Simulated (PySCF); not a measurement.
Gas-phase reaction: GeHCl + 3 HCl = GeCl₄ + 2 H₂

Method: PySCF energies (xtb for GFN2) plus ideal-gas RRHO corrections (1 bar). † marks an energy on the PBE0/def2-TZVP geometry and frequencies; other levels use their own. MP2 freezes the core. All species are closed-shell singlets. B3LYP is the form with VWN-RPA correlation. Ge: all electrons, no relativistic terms. GeHCl: computed as isolated molecules; such fragments, hydroxides, amides, oligomers or adducts are transient or little studied in the gas. MP2 isn't extrapolated to the basis-set limit; its ΔH°(298 K) is -300.6 kJ in def2-SVP and -317.1 kJ in def2-TZVPP. The harmonic model lacks anharmonicity and excited electronic states, which grow with temperature; levels with a mode under 35 cm⁻¹ are left out.

ΔH° and ΔS° at 298 K: B3LYP/def2-TZVP† -245 kJ, -215 J/K; GFN2-xTB -224 kJ, -200 J/K; MP2/def2-SVP† -301 kJ, -215 J/K; MP2/def2-TZVPP† -317 kJ, -215 J/K.

### Question
With the heat capacities included, give log10 K (1 bar) at 800, 1000, 1400, 1600, 1800 K from B3LYP/def2-TZVP†, GFN2-xTB, MP2/def2-SVP†, MP2/def2-TZVPP†.

### Answer
| T (K) | B3LYP/def2-TZVP† | GFN2-xTB | MP2/def2-SVP† | MP2/def2-TZVPP† |
|---|---|---|---|---|
| 800 | 5.2 | 4.7 | 8.9 | 10.0 |
| 1000 | 2.2 | 2.0 | 5.1 | 6.0 |
| 1400 | -1.1 | -1.1 | 1.0 | 1.6 |
| 1600 | -2.2 | -2.1 | -0.3 | 0.2 |
| 1800 | -2.9 | -2.8 | -1.3 | -0.8 |
